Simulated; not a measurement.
# fcc Co(111) / fcc Ag(111) interface: specific resistance, part 2 of 3

How much resistance does one fcc Co(111) / fcc Ag(111) interface add to a current across the layers? Experiment: current-perpendicular-to-plane resistances of sputtered multilayers at 4.2 K give 2AR* = 1.12 ± 0.06 fΩ m² and a spin-asymmetry γ = 0.85 (J. Bass, CPP magnetoresistance of magnetic multilayers: a critical review, arXiv:1511.07387 (2015), Table 13). Those interfaces are textured, rough and intermixed over some layers.

unnamed code; plane-wave DFT, PBE, PAW files, collinear spin; ballistic transport by layer matching (Landauer), zero bias (the session's first sound run).

So far: Starting point; Transmission: PBE.

### 2. Transmission: PBE (continued)

ELF of down spins in the ca plane at fractional y = 0.000, with atoms of Co and Ag within 0.2 Å of it. It is the smooth field of the valence electrons, not physical close to the nuclei.

Values, 5 rows by 16 columns, each cell a mean:
```
0.30 0.30 0.29 0.66 0.29 0.30 0.31 0.30 0.36 0.62 0.21 0.19 0.18 0.16 0.19 0.18
0.22 0.17 0.25 0.20 0.25 0.16 0.24 0.16 0.24 0.30 0.17 0.24 0.25 0.16 0.28 0.21
0.22 0.17 0.23 0.31 0.25 0.16 0.24 0.13 0.21 0.19 0.16 0.29 0.30 0.16 0.35 0.24
0.24 0.20 0.26 0.26 0.26 0.19 0.26 0.20 0.28 0.42 0.18 0.21 0.21 0.16 0.23 0.19
0.32 0.34 0.29 0.84 0.30 0.35 0.33 0.34 0.39 0.70 0.23 0.20 0.19 0.16 0.19 0.19
```
Columns run along c (16.0 Å, from fractional 0.20 to 0.60 of the cell), rows up along a (2.7 Å). Atoms in or near the plane, at fractional coordinates: Co at (0.29, 0.00), Ag at (0.43, 0.00).

Electrostatic potential energy in the ca plane at fractional y = 0.000, with atoms of Co and Ag within 0.2 Å of it. With pseudopotentials it is smooth inside the atoms' cores, unlike the true potential.

Ten even steps from '0' (-26 eV) to '9' (20 eV), each cell a mean:
```
99999995000289999999998410038999999999999999
89998897312688899998999632369999888999988899
68886788877887678876799876789998667999865689
57874589999986468864689998999997446899854579
68875689988987568865789987899997557999865689
89988888534788889988899754479998778999977799
99999996100489999999998521148999989999998999
99999994000179999999998410037999999999999999
```
Columns run along c (16.0 Å, from fractional 0.20 to 0.60 of the cell; values clipped at the 3rd and 97th percentile), rows up along a (2.7 Å). Atoms in or near the plane, at fractional coordinates: Co at (0.29, 0.00), Ag at (0.43, 0.00).

The larger of the two leads' potential steps is 3.8 meV from period to period, small in itself. The program estimates the junction's conductance to 2.5 % from the k-mesh, 0.2 % from the leads' distance from neutral and 0.6 % from their steps.

### 3. Resistance: PBE

This step: plane-wave DFT, PBE, PAW files, collinear spin; ballistic transport by layer matching (Landauer), zero bias; specific resistance of one interface, 1/T less the mean of the leads' 1/N.

Numbers from this step:

```yaml
area_resistance: 0.3181 fΩ m²
t_over_the_leads_mean_channel_count: 0.4286
spin_asymmetry_gamma: 0.8077 (R down - R up) / (R down + R up)
twice_the_interface_resistance_2ar_or_2ar_star_for_magnets: 1.831 fΩ m²
```

2AR*, the mean of the two spins' resistances, is 1.83 fΩ m² here, against 1.12 measured.

By hand, with means over the energies near the Fermi level: RA per spin = A (h/e²)(1/T − ½[1/N₁ + 1/N₂]); spin up: 6.300×10⁻²⁰ m² × 25 813 Ω × (1/0.6245 − ½[1/0.8197 + 1/0.6452]) = 0.352 fΩ m²; spin down: 6.300×10⁻²⁰ m² × 25 813 Ω × (1/0.3308 − ½[1/2.347 + 1/0.6452]) = 3.31 fΩ m². The spins conduct in parallel, so 1/RA = 1/0.352 + 1/3.31 and RA = 0.318 fΩ m²; γ = (3.31 − 0.352)/(3.31 + 0.352) = 0.81, and 2AR* = (0.352 + 3.31)/2 = 1.83 fΩ m².

### 4. Transmission: PBE, coarse mesh, least span asked of the mesh across the current 40 Å

The same cell on a mesh a third as fine shows what a quick run would give. To save time only the energies from -0.06 to 0.06 eV are solved. The mesh is 18×18 and the cutoff, the files' own for this level, 420 eV.

This step: plane-wave DFT, PBE, PAW files, collinear spin; ballistic transport by layer matching (Landauer), zero bias.

Input file input.yaml:

```yaml
crystal:
  lattice:
    - [2.6971855982, 0.0, 0.0]
    - [-1.3485927991, 2.3358312468, 0.0]
    - [0.0, 0.0, 40.2442047134]
  atoms:
    - { symbol: Co, position: [0.0, 0.0, 0.0248482982], spin: 2.0 }
    - { symbol: Co, position: [0.3333333333, 0.6666666667, 0.0686860335], spin: 2.0 }
    - { symbol: Co, position: [0.6666666667, 0.3333333333, 0.1125237687], spin: 2.0 }
    - { symbol: Co, position: [0.0, 0.0, 0.1563615039], spin: 2.0 }
    - { symbol: Co, position: [0.3333333333, 0.6666666667, 0.2001992392], spin: 2.0 }
    - { symbol: Co, position: [0.6666666667, 0.3333333333, 0.2440369744], spin: 2.0 }
    - { symbol: Co, position: [0.0, 0.0, 0.2878747097], spin: 2.0 }
    - { symbol: Co, position: [0.3333333333, 0.6666666667, 0.3317124449], spin: 2.0 }
    - { symbol: Co, position: [0.6666666667, 0.3333333333, 0.3755501801], spin: 2.0 }
    - { symbol: Ag, position: [0.0, 0.0, 0.4311057357] }
    - { symbol: Ag, position: [0.3333333333, 0.6666666667, 0.4983791116] }
    - { symbol: Ag, position: [0.6666666667, 0.3333333333, 0.5656524874] }
    - { symbol: Ag, position: [0.0, 0.0, 0.6329258633] }
    - { symbol: Ag, position: [0.3333333333, 0.6666666667, 0.7001992392] }
    - { symbol: Ag, position: [0.6666666667, 0.3333333333, 0.767472615] }
    - { symbol: Ag, position: [0.0, 0.0, 0.8347459909] }
    - { symbol: Ag, position: [0.3333333333, 0.6666666667, 0.9020193668] }
    - { symbol: Ag, position: [0.6666666667, 0.3333333333, 0.9692927427] }
magnetization:
  spin_polarized: true
kpoints:
  mp_grid: { grid: [16, 16, 1] }
hamiltonian:
  xc: pbe
scf:
  occupations: { method: fermi_dirac, width: 0.1 }
output:
  transmission:
    leads: [[3, 4], [12, 13]]
    kmesh: [18, 18]
    e_range: [-0.06, 0.06]
    de: 0.04
  write_potential: true
  write_density: true
  volumetric_format: npy
```

The run is started by

```sh
$ dft run input.yaml --threads 4 --pin off --max-ram 15360MiB --backend cpu --events-out ev --progress --plain --runs-dir out
```

Numbers of over 12 decimals in the logs are rounded to 6 here.

The program printed:

```text
[...]
Crystal: 18 atoms, lattice volume = 253.545 Å³
Basis set: ecut = 420 eV, 5025 PW (Γ)
Bands: 206, of which v1, the nominal top of the filled ones, is band 162 counted from 1 (161 counted from 0)
Symmetry: 12 space group operations
[...]
k-points: 30 of 256
[...]
Starting moments: Σ|m| = 18 μB on 9 of 18 sites
[...]
SCF iter   1: F=—  HF=-114444.611387 eV  |F-HF|=—  |Δ(HF+E_count)|=         —  Δρ=5.06e-2 (↑4.71e-2 ↓5.06e-2)  dr2=8.71e2  dr2_m=6.90e-1  M=14.249 μB ∫|m|=14.794 μB  β_m=0.30  ethr=3.10e-3  ⟨swp⟩=4.8  Hψ=38449  notcnv=0  defer=584
[...]
SCF iter  25: F=-114446.147784 eV  HF=-114446.147785 eV  |F-HF|=8.26e-8  |Δ(HF+E_count)|=  2.04e-10  Δρ=2.93e-6 (↑6.16e-7 ↓2.93e-6)  dr2=8.64e-8  dr2_m=3.61e-9  M=15.595 μB ∫|m|=16.840 μB  ethr=1.19e-11  ⟨swp⟩=8.7  Hψ=50225  notcnv=0
SCF 1 converged in 25 iterations: F = -114446.147784 eV  dr2 = 8.64e-8
[...]
transmission: 238 of 2368 steps passed
transmission: 478 of 2368 steps passed
[...]
transmission: 2368 of 2368 steps passed
SCF converged after 25 iterations
Magnetization: 15.5953 μB (169.7977 up, 154.2023 down)
Absolute magnetization: 16.8476 μB (∫|ρ↑−ρ↓|, with the PAW one-centre terms)
[...]
Per-site moments (μB) at R_I (Å): [(1.741646, 0.970681), (1.813990, 0.970681), (1.790088, 0.970681), (1.800631, 0.970681), (1.797504, 0.970681), (1.800631, 0.970681), (1.790088, 0.970681), (1.813990, 0.970681), (1.741646, 0.970681), (-0.00296371, 1.112589), (-0.00104642, 1.112589), (0.000598833, 1.112589), (0.00142953, 1.112589), (0.00112514, 1.112589), (0.00142953, 1.112589), (0.000598833, 1.112589), (-0.00104642, 1.112589), (-0.00296371, 1.112589)]
Free energy (F): -114446.147784 eV
[...]
Internal energy: -114445.664501 eV  (E = F + TS)
E sigma→0 (E₀):  -114445.906143 eV
Entropy (-TS):   -0.483283 eV (-26.849 meV/atom)
Fermi energy:    17.848724 eV
[...]
--- Band table (eV; the first three rows and the last of 60) ---
  k-point 0 ↑: bands = [... 158 lower, 15.8351, 15.8461, 15.9018, 15.9018, 15.9812, 16.0258, 16.0258, 16.1060, ... 40 higher]
  k-point 1 ↑: bands = [... 158 lower, 15.8383, 15.8753, 15.9656, 15.9808, 16.0267, 16.0427, 16.0912, 16.1418, ... 40 higher]
  k-point 2 ↑: bands = [... 158 lower, 15.8742, 15.9036, 15.9115, 16.0351, 16.1123, 16.1165, 16.1735, 16.1891, ... 40 higher]
  k-point 29 ↓: bands = [... 158 lower, 18.6600, 18.6884, 18.6921, 18.7872, 20.9988, 21.1538, 21.2429, 21.3806, ... 40 higher]
--- Transmission ---
  basis      : 55 plane waves across, 32 finite elements along
  points     : 37, standing for a mesh of 18 x 18
[...]
channels       : 8.456790e-1 up, 2.305556e0 down
    conductance    : none, the energies end too early or step too widely for 300 K: set another output.transmission.e_range or a lower de, or, where they end at an eighth of basis.ecutwfc, a higher one
    slowest decay  : 0.2831 /Å at (0.3333, 0.2778)
[...]
channels       : 6.111111e-1 up, 6.111111e-1 down
[...]
slowest decay  : 0.0750 /Å at (0.1111, 0.0000)
  junction   : crystal 0 to crystal 1, 8.24 to 26.13 Å
    transmission   : 5.915855e-1 up, 2.935734e-1 down
[...]
```

Elapsed: 2.9 min, on 4 threads of Arm Neoverse V1, shared host; peak memory 2.7 GiB; 11 min of CPU time.

The run finished; it serves as a test, and its numbers are not taken as the result.

### 5. Resistance: PBE, coarse mesh

This step: plane-wave DFT, PBE, PAW files, collinear spin; ballistic transport by layer matching (Landauer), zero bias; specific resistance of one interface, 1/T less the mean of the leads' 1/N.

Numbers from this step:

- area resistance: 0.4287 fΩ m²
- T over the leads' mean channel count: 0.3987
- spin asymmetry γ: 0.7765 (R down - R up) / (R down + R up)
- twice the interface resistance (2AR, or 2AR* for magnets): 2.160 fΩ m²

2AR*, the mean of the two spins' resistances, is 2.16 fΩ m² here, against 1.83 in the first run; 39.9 % of the two leads' mean channel count pass, 42.9 % before.

### 6. Transmission: LDA

The functional changes to LDA at the same atoms, which shifts d bands against the Fermi level. To save time only the energies from -0.06 to 0.06 eV are solved. The mesh is 52×52 and the cutoff, the files' own for this level, 420 eV.

This step: plane-wave DFT, LDA, PAW files, collinear spin; ballistic transport by layer matching (Landauer), zero bias.

Changes to input.yaml since step 4:

```diff
@@ -29,3 +29,3 @@
 hamiltonian:
-  xc: pbe
+  xc: lda
 scf:
@@ -35,3 +35,3 @@
     leads: [[3, 4], [12, 13]]
-    kmesh: [18, 18]
+    kmesh: [52, 52]
     e_range: [-0.06, 0.06]
```

The program printed:

```text
[...]
Crystal: 18 atoms, lattice volume = 253.545 Å³
Basis set: ecut = 420 eV, 5025 PW (Γ)
Bands: 206, of which v1, the nominal top of the filled ones, is band 162 counted from 1 (161 counted from 0)
Symmetry: 12 space group operations
[...]
k-points: 30 of 256
[...]
Starting moments: Σ|m| = 18 μB on 9 of 18 sites
[...]
SCF iter   1: F=—  HF=-112684.011286 eV  |F-HF|=—  |Δ(HF+E_count)|=         —  Δρ=6.08e-2 (↑6.08e-2 ↓5.89e-2)  dr2=9.47e2  dr2_m=1.37e0  M=13.625 μB ∫|m|=14.026 μB  β_m=0.30  ethr=3.10e-3  ⟨swp⟩=4.8  Hψ=38953  notcnv=0  defer=530
[...]
SCF iter  25: F=-112683.639084 eV  HF=-112683.639084 eV  |F-HF|=9.19e-8  |Δ(HF+E_count)|=   2.55e-9  Δρ=3.03e-6 (↑5.46e-7 ↓3.03e-6)  dr2=9.51e-8  dr2_m=3.81e-9  M=15.119 μB ∫|m|=15.970 μB  ethr=1.30e-11  ⟨swp⟩=8.8  Hψ=55125  notcnv=0
SCF 1 converged in 25 iterations: F = -112683.639084 eV  dr2 = 9.51e-8
[...]
transmission: 1614 of 16128 steps passed
transmission: 3230 of 16128 steps passed
[...]
transmission: 16128 of 16128 steps passed
SCF converged after 25 iterations
Magnetization: 15.1186 μB (169.5593 up, 154.4407 down)
Absolute magnetization: 15.9758 μB (∫|ρ↑−ρ↓|, with the PAW one-centre terms)
[...]
Per-site moments (μB) at R_I (Å): [(1.665979, 0.970681), (1.739740, 0.970681), (1.714080, 0.970681), (1.726283, 0.970681), (1.722835, 0.970681), (1.726283, 0.970681), (1.714080, 0.970681), (1.739740, 0.970681), (1.665979, 0.970681), (-0.00251958, 1.112589), (-0.00175997, 1.112589), (-0.00015078, 1.112589), (0.000792049, 1.112589), (0.000457235, 1.112589), (0.000792049, 1.112589), (-0.00015078, 1.112589), (-0.00175997, 1.112589), (-0.00251958, 1.112589)]
Free energy (F): -112683.639084 eV
[...]
Internal energy: -112683.132294 eV  (E = F + TS)
E sigma→0 (E₀):  -112683.385689 eV
Entropy (-TS):   -0.506790 eV (-28.155 meV/atom)
Fermi energy:    17.378915 eV
[...]
--- Band table (eV; the first three rows and the last of 60) ---
  k-point 0 ↑: bands = [... 158 lower, 15.5342, 15.5342, 15.6026, 15.6026, 15.6438, 15.7390, 15.7390, 15.8453, ... 40 higher]
  k-point 1 ↑: bands = [... 158 lower, 15.5188, 15.6049, 15.6425, 15.6751, 15.7357, 15.7452, 15.8218, 15.8792, ... 40 higher]
  k-point 2 ↑: bands = [... 158 lower, 15.5957, 15.6187, 15.6331, 15.7129, 15.7944, 15.8377, 15.9127, 15.9192, ... 40 higher]
  k-point 29 ↓: bands = [... 158 lower, 18.1684, 18.1935, 18.2010, 18.3015, 20.5893, 20.7367, 20.7744, 20.9461, ... 40 higher]
--- Transmission ---
  basis      : 55 plane waves across, 32 finite elements along
  points     : 252, standing for a mesh of 52 x 52
[...]
channels       : 7.936391e-1 up, 2.389793e0 down
[...]
slowest decay  : 0.0303 /Å at (0.2885, 0.2115)
[...]
channels       : 6.479290e-1 up, 6.479290e-1 down
[...]
slowest decay  : 0.0270 /Å at (0.1154, 0.0385)
  junction   : crystal 0 to crystal 1, 8.24 to 26.13 Å
    transmission   : 6.225290e-1 up, 3.349311e-1 down
[...]
```

Elapsed: 3.9 min, on 4 threads; peak memory 2.7 GiB.

Numbers from this step:

| Item | Value |
| --- | --- |
| free energy | -112683.6391 eV |
| energy at zero smearing | -112683.3857 eV |
| Fermi energy | 17.38 eV |
| magnetization | 15.12 μB |
| absolute magnetization | 15.98 μB |
| step of the lead's potential | 2.1 meV |
| step of the upper lead's potential | 3.9 meV |

Per spin. The transmission, zone mean by energy, zero at the Fermi level:

```
energy (eV)   T up  T down
    -0.0600  0.617   0.334
    -0.0200  0.623   0.335
     0.0200  0.624   0.328
     0.0600  0.626   0.322
```

Nearest the Fermi level spin up passes 0.623 of 0.794 channels of the lower lead and spin down 0.335 of 2.39.

Between step 2 and this run (LDA) the value for the absolute magnetization moves from 16.8 μB to 16.0 μB (-5 %).

### 7. Resistance: LDA

This step: plane-wave DFT, LDA, PAW files, collinear spin; ballistic transport by layer matching (Landauer), zero bias; specific resistance of one interface, 1/T less the mean of the leads' 1/N.

This step gave:

- area resistance: 0.3094 fΩ m²
- T over the leads' mean channel count: 0.4278
- spin asymmetry γ: 0.8143 (R down - R up) / (R down + R up)
- twice the interface resistance (2AR, or 2AR* for magnets): 1.837 fΩ m²

2AR*, the mean of the two spins' resistances, is 1.84 fΩ m² here, against 1.83 in the first run; 42.8 % of the two leads' mean channel count pass, 42.9 % before.

### 8. Transmission: r2SCAN, cutoff 500 eV

The same with r2SCAN, the dearer rung. To save time only the energies from -0.06 to 0.06 eV are solved. The mesh is 52×52 and the cutoff, the files' own for this level, 500 eV.

This step: plane-wave DFT, r2SCAN, PAW files, collinear spin; ballistic transport by layer matching (Landauer), zero bias.

Changes to input.yaml since step 6:

```diff
@@ -29,3 +29,3 @@
 hamiltonian:
-  xc: lda
+  xc: r2scan
 scf:
```

Total energies of two functionals don't compare. The cutoff isn't typed and follows the default for these files.

The program printed:

```text
[...]
Crystal: 18 atoms, lattice volume = 253.545 Å³
Basis set: ecut = 500 eV, 6363 PW (Γ), exchange–correlation on 80×80×1200 points (64 copies of the dense FFT grid, shifted against one another)
Bands: 206, of which v1, the nominal top of the filled ones, is band 162 counted from 1 (161 counted from 0)
Symmetry: 12 space group operations
[...]
k-points: 30 of 256
[...]
Starting moments: Σ|m| = 18 μB on 9 of 18 sites
[...]
SCF iter   1: F=—  HF=-114611.876326 eV  |F-HF|=—  |Δ(HF+E_count)|=         —  Δρ=4.81e-2 (↑3.61e-2 ↓4.81e-2)  dr2=6.82e2  dr2_τ=1.74e-1  dr2_m=9.74e-1  M=16.547 μB ∫|m|=17.455 μB  β_m=1.00  ethr=3.10e-3  ⟨swp⟩=5.1  Hψ=39714  notcnv=0  defer=538
[...]
SCF iter  36: F=-114615.512415 eV  HF=-114615.512415 eV  |F-HF|=2.15e-8  |Δ(HF+E_count)|=  1.02e-10  Δρ=1.22e-6 (↑2.80e-7 ↓1.22e-6)  dr2=2.29e-8  dr2_τ=2.05e-11  dr2_m=6.23e-10  M=17.069 μB ∫|m|=19.382 μB  ethr=2.47e-11  ⟨swp⟩=1.0  Hψ=24960  notcnv=0
SCF 1 converged in 36 iterations: F = -114615.512415 eV  dr2 = 2.29e-8
[...]
transmission: 1614 of 16128 steps passed
transmission: 3230 of 16128 steps passed
[...]
transmission: 16128 of 16128 steps passed
this state was not tested for a lower state beside it, because the mixer in use, unlike msr1, does not test its closes by its own steps (another_mixer; see scf.mixing.algorithm and scf.lower_state_search)
SCF converged after 36 iterations
Magnetization: 17.0692 μB (170.5346 up, 153.4654 down)
Absolute magnetization: 19.3984 μB (∫|ρ↑−ρ↓|, with the PAW one-centre terms)
[...]
Per-site moments (μB) at R_I (Å): [(1.988740, 0.970681), (2.043709, 0.970681), (2.007995, 0.970681), (2.011176, 0.970681), (2.012694, 0.970681), (2.011176, 0.970681), (2.007995, 0.970681), (2.043709, 0.970681), (1.988740, 0.970681), (-0.00869156, 1.112589), (-0.00217084, 1.112589), (-0.000547347, 1.112589), (2.1810337573006105e-5, 1.112589), (-9.444560159427671e-5, 1.112589), (2.1810337573264192e-5, 1.112589), (-0.000547347, 1.112589), (-0.00217084, 1.112589), (-0.00869156, 1.112589)]
Free energy (F): -114615.512415 eV
[...]
Internal energy: -114615.131249 eV  (E = F + TS)
E sigma→0 (E₀):  -114615.321832 eV
Entropy (-TS):   -0.381165 eV (-21.176 meV/atom)
Fermi energy:    17.944297 eV
[...]
--- Band table (eV; the first three rows and the last of 60) ---
  k-point 0 ↑: bands = [... 158 lower, 14.9271, 14.9960, 14.9960, 15.1406, 15.1406, 15.1781, 15.1781, 15.2286, ... 40 higher]
  k-point 1 ↑: bands = [... 158 lower, 14.9210, 15.0446, 15.0929, 15.1365, 15.1411, 15.2160, 15.2182, 15.2369, ... 40 higher]
  k-point 2 ↑: bands = [... 158 lower, 14.9972, 15.0304, 15.0864, 15.1953, 15.2006, 15.2319, 15.2610, 15.2889, ... 40 higher]
  k-point 29 ↓: bands = [... 158 lower, 18.9049, 18.9453, 18.9477, 19.0221, 21.0957, 21.2479, 21.4172, 21.5096, ... 40 higher]
--- Transmission ---
  basis      : 61 plane waves across, 32 finite elements along
  points     : 252, standing for a mesh of 52 x 52
[...]
channels       : 8.846154e-1 up, 2.095784e0 down
[...]
slowest decay  : 0.0539 /Å at (0.3846, 0.1731)
[...]
channels       : 6.457101e-1 up, 6.457101e-1 down
[...]
slowest decay  : 0.0302 /Å at (0.1154, 0.0385)
  junction   : crystal 0 to crystal 1, 8.24 to 26.13 Å
    transmission   : 6.261053e-1 up, 3.857914e-1 down
[...]
```

Run time: 9.3 min. Hardware: 4 threads; peak memory 3.7 GiB; 37 min of CPU time.

This step gave:

```yaml
free_energy: -114615.5124 eV
energy_at_zero_smearing: -114615.3218 eV
fermi_energy: 17.94 eV
magnetization: 17.07 μB
absolute_magnetization: 19.40 μB
step_of_the_lead_s_potential: 14.2 meV
step_of_the_upper_lead_s_potential: 4.3 meV
```

Per spin. The transmission, zone mean by energy, zero at the Fermi level:

```
energy (eV)   T up  T down
    -0.0600  0.625   0.390
    -0.0200  0.626   0.386
     0.0200  0.625   0.379
     0.0600  0.626   0.372
```

Nearest the Fermi level spin up passes 0.626 of 0.885 channels of the lower lead and spin down 0.386 of 2.10.

Between step 2 and this run (r2SCAN and cutoff 500 eV) the value for the absolute magnetization moves from 16.8 μB to 19.4 μB (+15 %).

### 9. Resistance: r2SCAN

This step: plane-wave DFT, r2SCAN, PAW files, collinear spin; ballistic transport by layer matching (Landauer), zero bias; specific resistance of one interface, 1/T less the mean of the leads' 1/N.

This step gave:

* area resistance: 0.3713 fΩ m²
* T over the leads' mean channel count: 0.4675
* spin asymmetry γ: 0.7160 (R down - R up) / (R down + R up)
* twice the interface resistance (2AR, or 2AR* for magnets): 1.524 fΩ m²

2AR*, the mean of the two spins' resistances, is 1.52 fΩ m² here, against 1.83 in the first run; 46.7 % of the two leads' mean channel count pass, 42.9 % before.

(Continued in part 3 of 3.)

[Logs are printed without paths, hosts, clocks, repeated set-up lines and the standing remarks that a program may print on its own settings, such as how far it seeks lower states.]

[Hosts, paths, dates, database ids (printed as entryN), source tags and the programs' standing remarks are cut or masked in the printed files.]
